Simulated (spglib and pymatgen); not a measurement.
Space group P-3m1 (No. 164); a = b = 8.692 Å, c = 4.483 Å, α = β = 90.00°, γ = 120.00°

| atom | site | symmetry | x | y | z |
|---|---|---|---|---|---|
| Li | 6g | .2. | 0.0000 | 0.3431 | 0.0000 |
| Mn | 2d | 3m. | 0.3333 | 0.6667 | 0.4909 |
| Mn | 1a | -3m. | 0.0000 | 0.0000 | 0.0000 |
| F | 6i | .m. | 0.1046 | 0.2092 | 0.2157 |
| F | 6i | .m. | 0.4653 | 0.2327 | 0.2739 |
| F | 6i | .m. | 0.1304 | 0.5652 | 0.2511 |

The cell is strained by -3 % along [001]; perpendicular directions and fractional coordinates are kept.

Task: What space group results, and how do the sites split?

Result: Trigonal, point group -3m (order 12, from 12), Pearson symbol hP27. Sites in one of the equivalent settings:

Space group P-3m1 (No. 164); a = b = 8.692 Å, c = 4.349 Å, α = β = 90.00°, γ = 120.00°

```
atom  site  symmetry       x       y       z
----  ----  --------  ------  ------  ------
Li      6g       .2.  0.0000  0.3431  0.0000
Mn      2d       3m.  0.3333  0.6667  0.4909
Mn      1a      -3m.  0.0000  0.0000  0.0000
F       6i       .m.  0.1046  0.2092  0.2157
F       6i       .m.  0.4653  0.2327  0.2739
F       6i       .m.  0.1304  0.5652  0.2511
```

Coordinates from mp-17754 of the Materials Project (computed, not measured). Analysis: spglib and pymatgen, 0.01 Å.
